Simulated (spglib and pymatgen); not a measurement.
```
CELL_PARAMETERS angstrom
      0.00000     3.88917     5.45834
      3.87249     0.00000     5.45834
      3.87249     3.88917     0.00000
ATOMIC_POSITIONS crystal
  Zn 0.00662 0.00662 0.99338
  Cu 0.74081 0.74081 0.75919
  Cu 0.24081 0.24081 0.25919
  Ge 0.50737 0.50737 0.49263
  Se 0.12671 0.61719 0.38281
  Se 0.61719 0.12671 0.87329
  S  0.87223 0.38825 0.12777
  S  0.38825 0.87223 0.61175
```

Q: Give the reciprocal lattice vectors (with 2π) and the volume of the Brillouin zone.

A: rows in 1/Å:
```
-0.8113   0.8078   0.5756
 0.8113  -0.8078   0.5756
 0.8113   0.8078  -0.5756
```

Zone volume 1.509 Å⁻³.

Q: Reduce the Γ-centred 7×7×7 Monkhorst–Pack mesh by symmetry and time reversal: how many points are left?

A: 64 of 343.

Coordinates from mp-1215643 of the Materials Project (computed, not measured). By spglib and pymatgen, symprec 0.01 Å.
